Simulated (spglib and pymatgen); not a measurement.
Space group P6₃/mmc (No. 194); a = 5.0838 Å, b = 5.0838 Å, c = 10.1150 Å, α = 90.00°, β = 90.00°, γ = 120.00°

| atom | site | symmetry | x | y | z |
|---|---|---|---|---|---|
| Na | 4f | 3m. | 0.6667 | 0.3333 | 0.0803 |
| Mg | 2b | -6m2 | 0.0000 | 0.0000 | 0.2500 |
| Pb | 2c | -6m2 | 0.3333 | 0.6667 | 0.2500 |

Question: Generate every atomic position in the conventional cell.

Answer: 8 atoms, in fractional coordinates:

| atom | x | y | z |
|---|---|---|---|
| Na | 0.3333 | 0.6667 | 0.5803 |
| Na | 0.3333 | 0.6667 | 0.9197 |
| Na | 0.6667 | 0.3333 | 0.0803 |
| Na | 0.6667 | 0.3333 | 0.4197 |
| Mg | 0.0000 | 0.0000 | 0.2500 |
| Mg | 0.0000 | 0.0000 | 0.7500 |
| Pb | 0.3333 | 0.6667 | 0.2500 |
| Pb | 0.6667 | 0.3333 | 0.7500 |

Coordinates from mp-1078372 of the Materials Project (computed, not measured). (spglib and pymatgen; tolerance 0.01 Å.)
